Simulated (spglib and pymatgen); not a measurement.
**LiYbPb: one structure**

This cell was written in a non-standard basis with a shifted origin.

```yaml
crystal:
  lattice:
    - [1.37691, -2.59389, 3.99371]
    - [-6.72230, -5.80338, -10.68133]
    - [2.18335, -0.83476, -4.37150]
  atoms:
    - { symbol: Li, position: [0.80760, 0.26169, 0.40172] }
    - { symbol: Li, position: [0.44503, 0.56579, 0.76428] }
    - { symbol: Li, position: [0.41580, 0.86989, 0.79352] }
    - { symbol: Pb, position: [0.11170, 0.56579, 0.09762] }
    - { symbol: Pb, position: [0.09989, 0.22065, 0.10942] }
    - { symbol: Pb, position: [0.79017, 0.91093, 0.41914] }
    - { symbol: Yb, position: [0.27837, 0.06579, 0.93095] }
    - { symbol: Yb, position: [0.61184, 0.39926, 0.59748] }
    - { symbol: Yb, position: [0.94490, 0.73232, 0.26442] }
```

Q: Find the space group, the conventional cell and the occupied Wyckoff positions.

A: Hexagonal, point group -6m2, Pearson symbol hP9; the primitive cell holds 9 atoms. Sites, in one of the equivalent choices of origin:

Space group P-6m2 (No. 187); a = 4.9572 Å, b = 4.9572 Å, c = 10.9196 Å, α = 90.00°, β = 90.00°, γ = 120.00°

| atom | site | symmetry | x | y | z |
|---|---|---|---|---|---|
| Li | 2g | 3m. | 0.0000 | 0.0000 | 0.1959 |
| Li | 1d | -6m2 | 0.3333 | 0.6667 | 0.5000 |
| Yb | 2i | 3m. | 0.6667 | 0.3333 | 0.3335 |
| Yb | 1e | -6m2 | 0.6667 | 0.3333 | 0.0000 |
| Pb | 2h | 3m. | 0.3333 | 0.6667 | 0.1549 |
| Pb | 1b | -6m2 | 0.0000 | 0.0000 | 0.5000 |

The structure is the DFT-relaxed one (GGA, GGA+U or r2SCAN) of Materials Project entry mp-21242. Worked out with spglib and pymatgen to 0.01 Å.
